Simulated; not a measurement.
A self-consistent single point of ZnO (P3m1, 4 atoms in the cell) with the unnamed code

Method of the run: PBE (plane waves, PAW; the unnamed code).

The input file:

Input for the unnamed code:
```yaml
# ZnO
crystal:
  lattice:
    - [1.62987500, -2.82302600, 0.00000000]
    - [1.62987500, 2.82302600, 0.00000000]
    - [0.00000000, 0.00000000, 5.22563000]
  atoms:
    - { symbol: Zn, position_ang: [1.62987500, -0.94101055, 2.66281383] }
    - { symbol: Zn, position_ang: [1.62987500, 0.94101055, 0.00000000] }
    - { symbol: O, position_ang: [1.62987500, -0.94101055, 4.60900566] }
    - { symbol: O, position_ang: [1.62987500, 0.94101055, 1.99619066] }
basis:
  ecutwfc: 420.0 eV
kpoints:
  mp_grid:
    grid: [9, 9, 5]
hamiltonian:
  xc: pbe
  pseudopotentials:
    kind: paw
scf:
  occupations:
    method: fermi_dirac
    width: 0.02 eV
output:
  forces: true
  eigenvalues: true
  stress: true
```

Output (repeated stretches shortened):

```
WARN the atoms were moved onto the symmetric positions of the space group found under crystal.symmetry.tolerance 1.0e-5 (fractional …
WARN dft: RAYON_NUM_THREADS=1 ignored (pool sized by the plan → 1); use --threads N
Pseudopotentials: kind: paw
Pseudopotential: Zn, paw, valence charge 12
Pseudopotential: O, paw, valence charge 6
Crystal: 4 atoms, lattice volume = 48.088 Å³
Basis set: ecut = 420 eV, 965 PW (Γ), exchange–correlation on 48×48×72 points (8 copies of the dense FFT grid, shifted against one another)
Bands: 22, of which v1, the nominal top of the filled ones, is band 18 counted from 1 (17 counted from 0)
Symmetry: 6 space group operations
Space group: P3m1 (ITA 156), of the structure as read, at distance tolerance 3.6e-5 Å
k-points: 50 of 405 (time reversal used)
Initial density: superposition of atomic densities (neutral atoms: chi_scale 0, normalization atom), corrected by the library's trained network
Initial wavefunctions: pseudopotential atomic-orbital guess
Eigensolver: davidson
Functional: x = pbe(κ = 0.804, μ = 0.2195149727645171), c = pbe(β = 0.06672455060314922)
SCF iter   1: F=—  HF=-7773.665530 eV  |F-HF|=—  |Δ(HF+E_count)|=         —  Δρ=6.77e-4  dr2=8.91e-5  ethr=1.77e-3  ⟨swp⟩=6.0  Hψ=4961  notcnv=0
all-band conjugate gradients solve this SCF's bands
preconditioner: auto → Resta (q_TF=auto, 2.600 Å⁻¹)
SCF iter   2: F=—  HF=-7773.666897 eV  |F-HF|=—  |Δ(HF+E_count)|=   1.37e-3  Δρ=4.32e-4  dr2=3.35e-5  ethr=2.48e-7  ⟨swp⟩=3.0  Hψ=2892  notcnv=0
SCF iter   3: F=—  HF=-7773.666973 eV  |F-HF|=—  |Δ(HF+E_count)|=   7.61e-5  Δρ=2.43e-4  dr2=1.36e-5  ethr=9.29e-8  ⟨swp⟩=2.0  Hψ=1897  notcnv=0
SCF iter   4: F=—  HF=-7773.667011 eV  |F-HF|=—  |Δ(HF+E_count)|=   3.80e-5  Δρ=1.14e-4  dr2=4.08e-6  ethr=3.77e-8  ⟨swp⟩=2.0  Hψ=1846  notcnv=0
SCF iter   5: F=—  HF=-7773.667020 eV  |F-HF|=—  |Δ(HF+E_count)|=   8.69e-6  Δρ=3.26e-5  dr2=4.07e-7  ethr=1.13e-8  ⟨swp⟩=2.0  Hψ=1894  notcnv=0
SCF iter   6: F=—  HF=-7773.667020 eV  |F-HF|=—  |Δ(HF+E_count)|=   4.14e-7  Δρ=1.40e-5  dr2=1.19e-7  ethr=1.13e-9  ⟨swp⟩=2.0  Hψ=1898  notcnv=0
SCF iter   7: F=-7773.667020 eV  HF=-7773.667020 eV  |F-HF|=7.42e-9  |Δ(HF+E_count)|=   1.17e-7  Δρ=6.52e-6  dr2=2.29e-8  ethr=2.78e-10  ⟨swp⟩=5.1  Hψ=4814  notcnv=0
SCF 1 converged in 7 iterations: F = -7773.667020 eV  dr2 = 2.29e-8
SCF converged after 7 iterations
Free energy (F): -7773.667020 eV
Harris-Foulkes:  -7773.667020 eV  (|F-HF|=7.42e-9)
Internal energy: -7773.667020 eV  (E = F + TS)
E sigma→0 (E₀):  -7773.667020 eV
Fermi energy:    7.471024 eV
--- Per-component energies (eV) ---
  E_band       = 61.187348
  E_kinetic    = 611.419268
  E_local      = -4020.303341  (includes V_loc(G=0)·N_el)
  E_nonlocal   = 1335.360463
  E_hartree    = 1651.981436
  E_xc         = -419.837806
  E_vxc        = -289.697555  (∫ρ·V_xc dr)
  E_paw        = -3980.555111  (= ΣΔE_a)
  E_vpaw       = -879.557746  (= ΣTr[D̂ρ^β])
  E_aug_tail   = 0.004163  (compensation charges beyond the density's cutoff)
  E_ewald      = -2951.736092
  E_smearing   = -0.000000  (= −TS)
  E_closure    = 0.000000  (closes the sum)
  Σ components = -7773.667020   (vs F -7773.667020, Δ=0.00e0)
--- Forces (eV/Å), atoms counted from 1 ---
  atom   1  Zn    -0.00000000     0.00000000    -0.56081898
  atom   2  Zn     0.00000000    -0.00000000     0.27917026
  atom   3  O      0.00000000    -0.00000000     0.24365451
  atom   4  O      0.00000000     0.00000000     0.03799841
  max |Σ_I F_I| component: 4.21e-6 eV/Å
--- Stress (GPa, compression-positive) ---
        2.676326       0.000000       0.000000
       -0.000000       2.676326      -0.000000
        0.000000       0.000000       5.144631
  P = ⅓ Tr σ = 3.4991 GPa (34.991 kbar)
  The stress holds the Pulay correction. Without it, at fixed plane waves, as pw.x and ABINIT print it: P = 2.7714 GPa
--- Band table (eV; the first three rows and the last of 50) ---
  k-point 0: bands = ["-10.9589", "-10.1724", "1.3738", "1.3766", "1.3766", "1.5849", "1.6744", "1.6744", "2.5464", "2.5464", "2.7749", "2.7749", "3.0152", "6.2476", "6.2476", "7.0077", "7.0715", "7.0715", "7.8544", "12.2751", "15.3008", "19.8944"]
  k-point 1: bands = ["-10.9007", "-10.2374", "1.2796", "1.3809", "1.3809", "1.4404", "1.6514", "1.6514", "2.5726", "2.5726", "2.7649", "2.7649", "3.4592", "6.2920", "6.3252", "6.3252", "6.9979", "6.9979", "8.6934", "11.9403", "15.6053", "19.8952"]
  k-point 2: bands = ["-10.7692", "-10.3800", "1.1505", "1.2827", "1.3905", "1.3905", "1.6119", "1.6119", "2.6276", "2.6276", "2.7352", "2.7352", "4.3501", "5.3394", "6.5189", "6.5189", "6.8101", "6.8101", "9.9088", "11.0754", "16.4978", "17.9936"]
  k-point 49: bands = ["-10.2433", "-9.9243", "1.3810", "1.4430", "1.4983", "1.7771", "2.0840", "2.2543", "2.5147", "2.6184", "3.0371", "3.0538", "3.4153", "3.4192", "4.1163", "4.7600", "5.7538", "5.8350", "14.9108", "14.9391", "15.0381", "15.1486"]
```

The run converged in 7 iterations.

The starting cell has typed, rounded lattice constants, without a prior relaxation at this level. Its lattice was rescaled by up to half a per cent. One atom was moved a little off its site on purpose. With a pressure of about 3 GPa the cell is away from its equilibrium volume at this level. The unnamed code's pressure includes its estimate of the finite-basis (Pulay) stress. Without the estimate this run gives 2.77 GPa.
